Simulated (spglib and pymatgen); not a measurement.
**EuGe$_{3}$Pd in I4mm**

Space group I4mm (No. 107); a = b = 4.465 Å, c = 10.107 Å, α = β = γ = 90.00°

| atom | site | symmetry | x | y | z |
|---|---|---|---|---|---|
| Eu | 2a | 4mm | 0.0000 | 0.0000 | 0.0008 |
| Ge | 4b | 2mm. | 0.0000 | 0.5000 | 0.2586 |
| Ge | 2a | 4mm | 0.0000 | 0.0000 | 0.4059 |
| Pd | 2a | 4mm | 0.0000 | 0.0000 | 0.6491 |

In the conventional cell, repeated periodically, the Eu atom at (0.0000, 0.0000, 0.0008) of the first cell is removed; no atom relaxes.

Problem. What space group results, and how do the sites split?

Solution. Tetragonal, point group 4mm (order 8, from 8), Pearson symbol tP9. Sites in one of the equivalent settings:

Space group P4mm (No. 99); a = b = 4.465 Å, c = 10.107 Å, α = β = γ = 90.00°

```tsv
atom	site	symmetry	x	y	z
Ge	2c	2mm.	0.0000	0.5000	0.2586
Ge	1a	4mm	0.0000	0.0000	0.4059
Pd	1b	4mm	0.5000	0.5000	0.1491
Eu	1b	4mm	0.5000	0.5000	0.5008
Ge	2c	2mm.	0.0000	0.5000	0.7586
Ge	1b	4mm	0.5000	0.5000	0.9059
Pd	1a	4mm	0.0000	0.0000	0.6491
```

Structure: Materials Project mp-1068422, relaxed with DFT. (spglib and pymatgen; tolerance 0.01 Å.)
